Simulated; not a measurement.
Worked example: relaxation of the atoms of RuO₂ (P4_2/mnm, 6 atoms in the cell).

Method of the run: PBE (plane waves, PAW).

```
RuO2
1.0
    4.51477     0.00000     0.00000
    0.00000     4.51477     0.00000
    0.00000     0.00000     3.13374
Ru O
2 4
Direct
  0.50000   0.50000   0.50000
  0.00000   0.00000   0.00000
  0.80544   0.19456   0.50000
  0.19456   0.80544   0.50000
  0.30544   0.30544   0.00000
  0.69456   0.69456   0.00000
```

Reference input (self-consistent single point, DFT, PBE, plane waves, default PAW files): basis.ecutwfc = 30.9 Ry; kpoints.mp_grid.grid = 5 5 7; hamiltonian.xc = pbe; hamiltonian.pseudopotentials = {kind: paw} (the program's default PAW files); scf.occupations.method = cold; scf.occupations.width = 0.0037 Ry. This run's input differs from it in these lines:

```diff
@@ -22,2 +22,3 @@
   occupations: { method: cold, width: 0.0037 Ry }
+relax: {}
 output:
```

The program printed (abridged):

```
   [... SCF lines of the steps left out ...]
relax step   1: F+E_penalty+E_count = -14023.37492229 eV  Δ(F+E_penalty+E_count) = +0.000e0 eV  max|allowed force component| = 6.273e-2 eV/Å  Δτ_max = 0.0000 Å  (6 SCF iters, dr2 threshold 2.50e-6 eV, accepted)
relax step   2: F+E_penalty+E_count = -14023.37547753 eV  Δ(F+E_penalty+E_count) = -5.552e-4 eV  max|allowed force component| = 3.915e-2 eV/Å  Δτ_max = 0.0019 Å  (4 SCF iters, dr2 threshold 2.46e-7 eV, accepted)
relax step   3: F+E_penalty+E_count = -14023.37583374 eV  Δ(F+E_penalty+E_count) = -3.562e-4 eV  max|allowed force component| = 1.589e-4 eV/Å  Δτ_max = 0.0032 Å  (4 SCF iters, accepted)
the relaxation is at rest under the 16 symmetry operations that the run kept from its start: a minimum is not shown …
Stability not checked (fill_not_monotonic)
Free energy (F): -14023.375834 eV
Internal energy: -14023.375977 eV  (E = F + TS)
E sigma→0 (E₀):  -14023.375882 eV
Entropy (-TS):   0.000143 eV (0.024 meV/atom)
Fermi energy:    12.608767 eV
--- Forces (eV/Å), atoms counted from 1 ---
  atom   1  Ru     0.00000000     0.00000000     0.00000000
   [... lines left out ...]
  atoms:
    - { symbol: Ru, position: [0.5, 0.5, 0.5] }
    - { symbol: Ru, position: [-3.201938561370599e-20, -5.332298871403186e-36, 0.0] }
    - { symbol: O, position: [0.8062431413766041, 0.1937568586233959, 0.5] }
    - { symbol: O, position: [0.1937568586233959, 0.8062431413766041, 0.5] }
    - { symbol: O, position: [0.30624314137660413, 0.30624314137660413, 0.0] }
    - { symbol: O, position: [0.693756858623396, 0.693756858623396, 0.0] }
```

The run converged. 

Summary of the result:
```
Quantity                                                 Result
-----------------------------------------------  --------------
Free energy E − TS (on the zero of these files)  -14023.3758 eV
Fermi level (on the code's own zero)                   12.61 eV
Pressure                                              -0.51 GPa
Relaxation steps                                              3
```

The starting cell comes from a database of computed structures (which also holds hypothetical and non-ambient phases and stackings), without a prior relaxation at this level. Its lattice was rescaled by a random factor within 2.5 % of one. Spin polarisation is off. The relaxation keeps the symmetry of its start, so its end need not be a minimum. The program's pressure includes its estimate of the finite-basis (Pulay) stress. Without the estimate this run gives -1.29 GPa.

Keys are those of the program.
